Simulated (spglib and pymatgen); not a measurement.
**K₂LiAlP₂: a form to analyse**

This cell was written in a non-standard basis with a shifted origin.

```
K2LiAlP2
1.0
   -7.37839    14.22402    -1.76283
    0.32606    -5.50661     6.63573
   -2.00905     8.26970     1.42751
Al K Li P
2 4 2 4
Direct
  0.08985   0.31898   0.64310
  0.58985   0.81898   0.14310
  0.06715   0.74213   0.76535
  0.56715   0.89583   0.61165
  0.61255   0.39583   0.02085
  0.11255   0.24213   0.17455
  0.08985   0.81898   0.14310
  0.58985   0.31898   0.64310
  0.06090   0.98062   0.53936
  0.56090   0.65734   0.86264
  0.61880   0.15734   0.24684
  0.11880   0.48062   0.92356
```

Task: Find the space group, the conventional cell and the occupied Wyckoff positions.

Result: Orthorhombic, point group mmm, Pearson symbol oI24; the primitive cell holds 12 atoms. Sites, in one of the equivalent choices of origin:

Space group Ibam (No. 72); a = 6.1626 Å, b = 14.9119 Å, c = 6.1242 Å, α = β = γ = 90.00°

```
atom  site  symmetry       x       y       z
----  ----  --------  ------  ------  ------
K       8j       ..m  0.2273  0.3268  0.0000
Li      4b       222  0.0000  0.5000  0.2500
Al      4a       222  0.0000  0.0000  0.2500
P       8j       ..m  0.2210  0.0884  0.0000
```

The structure is the DFT-relaxed one (GGA, GGA+U or r2SCAN) of Materials Project entry mp-6450. By spglib and pymatgen, symprec 0.01 Å.
